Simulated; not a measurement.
# TaMo2 in the C11b ordering: phonons along a line and the smearing

Does TaMo2 in the C11b ordering have a Kohn anomaly or a soft branch that a wide smearing hides? The first relaxation steps of the session are not shown, so no cell shown is the starting entry, unless a step says so.

Program: an electronic-structure code. Level of theory: DFT PBE, scalar-relativistic, plane waves, PAW. Results are calculated unless marked as measured.

The structure was built from a prototype and need not be the compound's stable phase.

## (1) The cell after earlier relaxation steps

The structure is tetragonal, space group I4/mmm (No. 139). The conventional cell has a = 3.200 Å, b = 3.200 Å, c = 9.664 Å, α = 90.00°, β = 90.00°, γ = 90.00°. Nearest to Ta lie 8 Mo at 2.80 Å. Nearest to Mo lie 4 Mo at 2.73 Å and 4 Ta at 2.80 Å. Farther neighbours are not listed.

Structure file:

```cif
data_structure
_symmetry_space_group_name_H-M 'P 1'
_symmetry_Int_Tables_number 1
_cell_length_a 3.1998
_cell_length_b 3.1998
_cell_length_c 5.3357
_cell_angle_alpha 72.551
_cell_angle_beta 72.551
_cell_angle_gamma 90.000
_cell_volume 49.48
loop_
_atom_site_label
_atom_site_type_symbol
_atom_site_fract_x
_atom_site_fract_y
_atom_site_fract_z
_atom_site_occupancy
Ta1 Ta 0.00000 0.00000 0.00000 1
Mo2 Mo 0.67059 0.67059 0.65883 1
Mo3 Mo 0.32941 0.32941 0.34117 1
```

## (2) Relaxing tightly for phonons

Phonons are second derivatives about the minimum, so the remaining forces must be small: the thresholds are tightened. Earlier relaxation steps are not shown.

Contents of input.yaml:

```yaml
crystal:
  lattice:
    - [3.1998351372, 0.0, 0.0]
    - [0.0, 3.1998351372, 0.0]
    - [1.5999175686, 1.5999175686, 4.8322303467]
  atoms:
    - { symbol: Ta, position: [0.0, 0.0, 0.0] }
    - { symbol: Mo, position: [0.6705873926, 0.6705873926, 0.6588252148] }
    - { symbol: Mo, position: [0.3294126074, 0.3294126074, 0.3411747852] }
kpoints:
  mp_grid: { grid: [10, 10, 10] }
hamiltonian:
  xc: pbe
scf:
  occupations: { method: methfessel_paxton, width: 0.2 }
output:
  forces: true
  stress: true
  eigenvalues: true
relax:
  adjacent_minimum: "off"
  f_tol: 0.001
  max_steps: 60
  cell: { stress_tol: 0.01 }
```

The run is started by

```sh
dft run input.yaml --threads 4 --pin off --max-ram 8192MiB --backend cpu --events-out ev --progress --plain --runs-dir out
```

Numbers of over 12 decimals in the logs are rounded to 6 here.

What it wrote:

```text
[the first part of the log is left out]
  E_vxc        = -662.332126  (∫ρ·V_xc dr)
  E_paw        = -14799.084907  (= ΣΔE_a)
  E_vpaw       = -400.764584  (= ΣTr[D̂ρ^β])
  E_aug_tail   = 0.000224  (compensation charges beyond the density's cutoff)
  E_ewald      = -4576.790380
  E_smearing   = 0.001358  (= −TS)
  E_closure    = 0.000000  (closes the sum)
  Σ components = -19844.808252   (vs F -19844.808252, Δ=0.00e0)
--- Forces (eV/Å), atoms counted from 1 ---
  atom   1  Ta    -0.00000000    -0.00000000     0.00000000
  atom   2  Mo     0.00000000     0.00000000     0.00000517
  atom   3  Mo     0.00000000     0.00000000    -0.00000517
  max |Σ_I F_I| component: 9.47e-30 eV/Å
--- Stress (GPa, compression-positive) ---
        0.000197       0.000000       0.000000
        0.000000       0.000197       0.000000
        0.000000       0.000000      -0.000352
  P = ⅓ Tr σ = 0.0000 GPa (0.000 kbar)
--- Band table (eV; the first three rows and the last of 102) ---
  k-point 0: bands = ["-47.4846", "-40.7032", "-40.4801", "-14.9663", "-14.8345", "-14.8345", "-14.7104", "-14.4888", "-14.4888", "-13.7774", "-13.7418", "-13.7418", "12.5994", "16.2978", "16.5871", "16.6902", "16.8296", "19.3119", "19.3119", "19.3505", "21.0366", "21.0366", "22.1556", "22.1556", "22.4942"]
  k-point 1: bands = ["-47.4846", "-40.7029", "-40.4804", "-14.9635", "-14.8455", "-14.8455", "-14.6976", "-14.4729", "-14.4729", "-13.7944", "-13.7465", "-13.7465", "12.6955", "16.0472", "16.3108", "16.7744", "17.1680", "19.3021", "19.3021", "19.3870", "20.7788", "20.7788", "22.3552", "22.4731", "22.5256"]
  k-point 2: bands = ["-47.4845", "-40.7022", "-40.4814", "-14.9564", "-14.8710", "-14.8710", "-14.6616", "-14.4340", "-14.4340", "-13.8414", "-13.7595", "-13.7595", "12.9764", "15.7233", "15.9281", "16.6148", "17.7522", "19.2778", "19.2778", "19.4926", "20.3755", "20.3755", "21.9645", "22.0622", "22.6076"]
  k-point 101: bands = ["-47.4594", "-40.5618", "-40.5559", "-15.2540", "-15.2080", "-14.7253", "-14.6338", "-14.6299", "-14.5437", "-13.9897", "-13.9146", "-13.8708", "15.5182", "16.0254", "17.2837", "17.2864", "17.8385", "17.9263", "18.1706", "20.4007", "21.0212", "22.2869", "22.4891", "22.5991", "22.6455"]
--- Relaxed structure (5 steps of the walk, 3 accepted, 1 SCFs on fresh bases) ---
  F+E_penalty+E_count = -19844.80825179 eV   max|allowed force component| = 5.173e-6 eV/Å   (the final SCF, on the basis selected at the relaxed cell)
  cell:  # Å, volume = 49.4811 Å³
    - [3.199825, 0, 0.0]
    - [0, 3.199825, 0.0]
    - [1.599912, 1.599912, 4.832667]
  atoms:
    - { symbol: Ta, position: [0, 0, 0.0] }
    - { symbol: Mo, position: [0.670624, 0.670624, 0.658751] }
    - { symbol: Mo, position: [0.329376, 0.329376, 0.341249] }
```

Run time: 10 s. Hardware: 4 threads of Arm Neoverse V1, shared host; peak memory 0.44 GiB.

Little changed from the start: no atom moved by 0.005 Å and no cell edge by 0.1 %.

Numbers from this step:

```yaml
pressure: 1.44e-5 GPa
volume_per_atom: 16.49 Å³
metallic_on_mesh: yes
gap_on_the_k_mesh: 0 eV
```

The largest force is now 5.2e-6 eV/Å and the largest stress component 3.5e-4 GPa, small enough for phonons.

## (3) Phonons along a line: Fermi–Dirac smearing of 0.1 eV

The smearing blurs the Fermi surface that screens the phonons; a Fermi–Dirac width is an electronic temperature.

Contents of input.yaml:

```yaml
crystal:
  lattice:
    - [3.1998249952, 0.0, 0.0]
    - [0.0, 3.1998249952, 0.0]
    - [1.5999124976, 1.5999124976, 4.8326669408]
  atoms:
    - { symbol: Ta, position: [0.0, 0.0, 0.0] }
    - { symbol: Mo, position: [0.6706243424, 0.6706243424, 0.6587513152] }
    - { symbol: Mo, position: [0.3293756576, 0.3293756576, 0.3412486848] }
kpoints:
  mp_grid: { grid: [16, 16, 16] }
hamiltonian:
  xc: pbe
scf:
  occupations: { method: fermi_dirac, width: 0.1 }
output:
  eigenvalues: true
phonons:
  method: dfpt
  qpoints:
    - [0, 0, 0]
    - [0.0625, 0.0625, 0.0625]
    - [0.1875, 0.1875, 0.1875]
    - [0.3125, 0.3125, 0.3125]
    - [0.4375, 0.4375, 0.4375]
```

What it wrote:

```text
[...]
Crystal: 3 atoms, lattice volume = 49.481 Å³
Basis set: ecut = 420 eV, 965 PW (Γ), exchange–correlation on 72×72×72 points (8 copies of the dense FFT grid, shifted against one another)
Bands: 25, of which v1, the nominal top of the filled ones, is band 21 counted from 1 (20 counted from 0)
Symmetry: 16 space group operations
k-points: 349 of 4096
[...]
SCF iter   1: F=—  HF=-19844.830208 eV  |F-HF|=—  |Δ(HF+E_count)|=         —  Δρ=5.49e-3  dr2=4.75e-2  ethr=1.77e-3  ⟨swp⟩=5.0  Hψ=36447  notcnv=0
[...]
SCF iter   3: F=—  HF=-19844.824131 eV  |F-HF|=—  |Δ(HF+E_count)|=   1.59e-3  Δρ=4.23e-4  dr2=1.95e-4  ethr=2.93e-5  ⟨swp⟩=6.4  Hψ=62321  notcnv=0
automatic band count: the SCF goes on with 29 bands, as 25 were too few: they end inside the smearing window of the response
SCF iter   4: F=—  HF=-19844.824084 eV  |F-HF|=—  |Δ(HF+E_count)|=   4.64e-5  Δρ=7.71e-5  dr2=3.50e-6  ethr=4.77e-7  ⟨swp⟩=2.5  Hψ=16873  notcnv=0
[...]
SCF iter   8: F=-19844.824084 eV  HF=-19844.824084 eV  |F-HF|=0.00e0  |Δ(HF+E_count)|=  7.28e-12  Δρ=7.45e-8  dr2=2.30e-12  ethr=1.00e-12  ⟨swp⟩=6.0  Hψ=38054  notcnv=0
SCF 1 converged in 8 iterations: F = -19844.824084 eV  dr2 = 2.30e-12
[...]
NSCF: frozen V_eff on 349 k-points
WARN: eigensolver did not converge (k=262): 1 band(s) unlocked after 20 sweeps at ethr=1.12e-12 eV (storage-precision floor; scheduled 1.00e-12 eV) (lowest unlocked band 28, counted from 0; max residual 2.24e-6 eV among the unlocked bands, 2.24e-6 eV over every band; other slots of this pass that fall short are told together in one closing line; warning suppressed until the next SCF loop or pass starts)
[...]
DFPT response loops at q = (0, 0, 0) (fractional): preconditioner auto → Kerker (q_TF=auto, 2.644 Å⁻¹) (partly filled bands, converged f_vac=0.000); β = 1.00, the filter's whole step (`scf.mixing.beta` (0.50) is not read by the response loops under this deck's `scf.mixing.preconditioner`; to damp them name `kerker` or `kerker_dos`, under which they read `scf.mixing.beta`, and type it under 1.00, their step now; both keys bind the ground state too); Broyden in place of MSR1
[...]
phonons.qpoints, q = [0.0625, 0.0625, 0.0625]: its response loops start from zero, take more passes and end by a threshold: the memory limit or budget leaves too little room for the subspace of the ground state's own states beside the solves, or none could be made (phonons.method)
[...]
SCF converged after 8 iterations
Free energy (F): -19844.824084 eV
[...]
Internal energy: -19844.780256 eV  (E = F + TS)
E sigma→0 (E₀):  -19844.802170 eV
Entropy (-TS):   -0.043828 eV (-14.609 meV/atom)
Fermi energy:    20.014336 eV
[...]
--- Band table (eV; the first three rows and the last of 349) ---
  k-point 0: bands = [... 17 lower, 19.3122, 19.3122, 19.3506, 21.0369, 21.0369, 22.1545, 22.1545, 22.4941, ... 4 higher]
  k-point 1: bands = [... 17 lower, 19.3083, 19.3083, 19.3650, 20.9186, 20.9186, 22.3168, 22.3168, 22.4393, ... 4 higher]
  k-point 2: bands = [... 17 lower, 19.2972, 19.2972, 19.4074, 20.6767, 20.6767, 22.2790, 22.3800, 22.5762, ... 4 higher]
  k-point 348: bands = [... 17 lower, 17.9933, 17.9933, 20.7162, 20.7162, 22.2821, 22.4950, 22.5998, 22.6462, ... 4 higher]
--- Phonons (Γ-DFPT): 4 representative perturbations + reference (Σ response iterations 12) ---
  ASR residual: 6.718e-4 → 0.000e0 eV/Å²; symmetrization residual: 1.470e-5 eV/Å²
  ASR residual per site (eV/Å²): 3.77e-4 6.72e-4 6.72e-4
  Γ frequencies (cm⁻¹): 0.00 0.00 0.00 163.06 163.06 204.90 204.90 206.87 269.06
  non-analytic LO–TO correction: not included (Born effective charges unavailable; polar crystals: no LO–TO splitting at Γ)
--- Phonons (arbitrary-q DFPT): 5 explicit q-points ---
  q = [0, 0, 0] (of the zone-centre solve; hermiticity 1.79e-6, symmetrization 1.04e-13): -0.00 0.00 0.00 163.06 163.06 204.90 204.90 206.87 269.06
  q = [0.0625, 0.0625, 0.0625] (4 solved perturbations in 6672 linear systems a pass and spin channel, the states on 2176 of 4096 k-point pairs; hermiticity 1.38e-6, symmetrization 8.52e-11): 25.69 30.73 50.09 166.65 168.66 199.11 207.22 218.26 266.39
[...]
sum rule: each row above includes the acoustic sum rule's correction from the zone centre's row sums; it moved no ω² by more than (1.38 cm⁻¹)²
```

Elapsed: 30 min, on 4 threads; peak memory 5 GiB.

Each wavevector solved by linear response. Table of frequency by |q| along the line; 7 of 9 lines:

```
|q| along the line (Å⁻¹)  mode 1 (cm⁻¹)  mode 2 (cm⁻¹)  mode 3 (cm⁻¹)  mode 4 (cm⁻¹)  mode 5 (cm⁻¹)  mode 6 (cm⁻¹)  mode 7 (cm⁻¹)
                   0.000              0              0              0            163            163            205            205
                   0.174           25.7           30.7           50.1            167            169            199            207
                   0.521           75.3           90.3            132            179            187            189            221
                   0.868            117            132            155            187            207            219            228
                   1.215            141            152            154            200            215            216            220
```

## (4) Results

```json
{
 "phonon run of the rows without a label of their own": "PBE, k 16×16×16",
 "lowest branch at the last solved point, Fermi–Dirac 0.1 eV": "141 cm⁻¹ at |q| = 1.21 Å⁻¹"
}
```

**Reading.** Spin–orbit coupling, left out here, matters for Ta. The structure was built by hand as an ordered model, and its stability against other phases was not tested.

[Logs are printed without paths, hosts, clocks, repeated set-up lines and the standing remarks that a program may print on its own settings, such as how far it seeks lower states.]

[Hosts, paths, dates, database ids (printed as entryN), source tags and the programs' standing remarks are cut or masked in the printed files.]
